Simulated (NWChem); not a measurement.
```csv
,SMILES,formula,geometry optimised at
A,C[Si](C#C)(C#C)F,C5H5FSi,B3LYP/6-31G* (spherical d)
B,O=C1C[Si@H](O)O1,C2H4O3Si,B3LYP/6-31G* (spherical d)
C,C[SiH]1OC(=O)O1,C2H4O3Si,B3LYP/6-31G* (spherical d)
D,[SiH2](C#C)[C@H](F)C#C,C5H5FSi,B3LYP/6-31G* (spherical d)
```

**Question.** Rank by dipole moment, lowest first, as NWChem gives it at M06-2X/def2-SVP. Flexible species stand in one conformer each, which need not be the lowest.

**Answer.** D (1.68 D), A (2.07 D), B (3.63 D), C (5.46 D)
